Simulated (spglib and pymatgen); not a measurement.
Mg2Te3O8 structure problem

```yaml
crystal:
  lattice:
    - [6.29912, -2.60957, 0.00000]
    - [6.29912, 2.60957, 0.00000]
    - [-1.69822, 0.00000, 11.45868]
  atoms:
    - { symbol: Mg, position: [0.42441, 0.03983, 0.35251] }
    - { symbol: Mg, position: [0.57559, 0.96017, 0.64749] }
    - { symbol: Mg, position: [0.96017, 0.57559, 0.14749] }
    - { symbol: Mg, position: [0.03983, 0.42441, 0.85251] }
    - { symbol: Te, position: [0.83858, 0.16142, 0.25000] }
    - { symbol: Te, position: [0.16142, 0.83858, 0.75000] }
    - { symbol: Te, position: [0.05367, 0.67443, 0.44384] }
    - { symbol: Te, position: [0.94633, 0.32557, 0.55616] }
    - { symbol: Te, position: [0.32557, 0.94633, 0.05616] }
    - { symbol: Te, position: [0.67443, 0.05367, 0.94384] }
    - { symbol: O, position: [0.74635, 0.72731, 0.47328] }
    - { symbol: O, position: [0.25365, 0.27269, 0.52672] }
    - { symbol: O, position: [0.27269, 0.25365, 0.02672] }
    - { symbol: O, position: [0.72731, 0.74635, 0.97328] }
    - { symbol: O, position: [0.75305, 0.01819, 0.36389] }
    - { symbol: O, position: [0.24695, 0.98181, 0.63611] }
    - { symbol: O, position: [0.98181, 0.24695, 0.13611] }
    - { symbol: O, position: [0.01819, 0.75305, 0.86389] }
    - { symbol: O, position: [0.98454, 0.85482, 0.14692] }
    - { symbol: O, position: [0.01546, 0.14518, 0.85308] }
    - { symbol: O, position: [0.14518, 0.01546, 0.35308] }
    - { symbol: O, position: [0.85482, 0.98454, 0.64692] }
    - { symbol: O, position: [0.15605, 0.44479, 0.30752] }
    - { symbol: O, position: [0.84395, 0.55521, 0.69248] }
    - { symbol: O, position: [0.55521, 0.84395, 0.19248] }
    - { symbol: O, position: [0.44479, 0.15605, 0.80752] }
```

**Question.** Give it as an XYZ file.

**Answer.** 
```xyz
26
Lattice="6.2991 -2.6096 0.0000 6.2991 2.6096 0.0000 -1.6982 0.0000 11.4587" Properties=species:S:1:pos:R:3 pbc="T T T"
Mg     2.3257    -1.0036     4.0393
Mg     8.5744     1.0036     7.4194
Mg     9.4235    -1.0036     1.6900
Mg     1.4766     1.0036     9.7686
Te     5.8746    -1.7671     2.8647
Te     5.0255     1.7671     8.5940
Te     3.8327     1.6199     5.0858
Te     7.0674    -1.6199     6.3729
Te     7.9165     1.6199     0.6435
Te     2.9835    -1.6199    10.8152
O      8.4790    -0.0497     5.4232
O      2.4210     0.0497     6.0355
O      3.2701    -0.0497     0.3062
O      7.6299     0.0497    11.1525
O      4.2402    -1.9177     4.1697
O      6.6599     1.9177     7.2890
O      7.5090    -1.9177     1.5596
O      3.3911     1.9177     9.8990
O     11.3368    -0.3385     1.6835
O     -0.4368     0.3385     9.7752
O      0.4123    -0.3385     4.0458
O     10.4877     0.3385     7.4129
O      3.2625     0.7535     3.5238
O      7.6375    -0.7535     7.9349
O      8.4866     0.7535     2.2056
O      2.4134    -0.7535     9.2531
```

Structure: Materials Project mp-769077, relaxed with DFT. By spglib and pymatgen, symprec 0.01 Å.
